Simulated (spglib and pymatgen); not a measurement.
Simulated powder pattern, Co Kα, λ = 1.79026 Å (kinematic, ideal powder, no thermal factors, no anomalous dispersion; the 14 strongest lines at most, above 1 %, up to 2θ = 90°):

```
2θ (°)  I/Imax (%)
------  ----------
12.56           77
22.08           20
30.46           26
31.83          100
35.66           51
36.66           47
37.01           17
42.67           19
44.20           48
45.05           16
48.45           31
56.43           32
59.24           25
62.26           21
```

Problem. Which structure gives this pattern?
A) CsYCdSe3, Cmcm (No. 63), a = 4.3084 Å, b = 16.3816 Å, c = 11.2284 Å, α = β = γ = 90.00°
B) CsPrCdSe3, Cmcm (No. 63), a = 4.4343 Å, b = 16.3824 Å, c = 11.5532 Å, α = β = γ = 90.00°
C) CsCeCdSe3, Cmcm (No. 63), a = 4.4467 Å, b = 16.1870 Å, c = 11.5632 Å, α = β = γ = 90.00°
D) CsSmCdSe3, Cmcm (No. 63), a = 4.3628 Å, b = 16.3696 Å, c = 11.3859 Å, α = β = γ = 90.00°

Solution. D, CsSmCdSe3, Cmcm (No. 63), a = 4.3628 Å, b = 16.3696 Å, c = 11.3859 Å, α = β = γ = 90.00°

Other candidates: CsPrCdSe3, DFT-relaxed, Materials Project mp-11118; CsCeCdSe3, DFT-relaxed, Materials Project mp-574426; CsYCdSe3, DFT-relaxed, Materials Project mp-11116.

Structure: Materials Project mp-510062, relaxed with DFT. Worked out with spglib and pymatgen to 0.01 Å.
